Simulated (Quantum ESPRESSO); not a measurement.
**Quadrupole interaction in CsRb2YBr6**

```yaml
crystal:
  lattice:
    - [0.00000, 6.20162, 6.20162]
    - [6.20162, 0.00000, 6.20162]
    - [6.20162, 6.20162, 0.00000]
  atoms:
    - { symbol: Cs, position: [0.50000, 0.50000, 0.50000] }
    - { symbol: Rb, position: [0.75000, 0.75000, 0.75000] }
    - { symbol: Rb, position: [0.25000, 0.25000, 0.25000] }
    - { symbol: Y, position: [0.00000, 0.00000, 0.00000] }
    - { symbol: Br, position: [0.77454, 0.22546, 0.22546] }
    - { symbol: Br, position: [0.22546, 0.77454, 0.77454] }
    - { symbol: Br, position: [0.22546, 0.77454, 0.22546] }
    - { symbol: Br, position: [0.77454, 0.22546, 0.77454] }
    - { symbol: Br, position: [0.22546, 0.22546, 0.77454] }
    - { symbol: Br, position: [0.77454, 0.77454, 0.22546] }
```
The cell comes from the Materials Project (a computed structure). It is CsRb2YBr6 in Fm-3m; whether this form has been observed was not checked. Stability against distortions was not tested. The run has no spin polarisation.

Computed: field gradients by a PBE PAW density (pw.x of a modified build of Quantum ESPRESSO, JTH datasets) with the all-electron reconstruction of Petrilli and co-workers, 20 Ha, k-mesh 3×3×3 through Γ.

```tsv
site	site symmetry	Vzz (10²¹ V/m²)	η_Q	∣C_Q∣ (MHz)
Cs (atom 1)	m-3m	0	–	0 (¹³³Cs)
Rb (atoms 2, 3)	-43m	0	–	0 (⁸⁵Rb)
Y (atom 4)	m-3m	0	–	–
Br (atoms 5, 6, 7, 8, 9, 10)	4mm	6.89	0.00	52.2 (⁷⁹Br)
```

Quadrupole moments taken as inputs (sizes, barn, from the tables of PySCF and pymatgen): ¹³³Cs 0.00343, ⁸⁵Rb 0.276, ⁷⁹Br 0.313.

Principal values are ordered |Vxx| ≤ |Vyy| ≤ |Vzz|, η = (Vxx − Vyy)/Vzz, and C_Q = eQVzz/h is given by its size. Cores are frozen. Against all-electron runs on small test molecules, this scheme's |Vzz| missed by −5 % on Br.
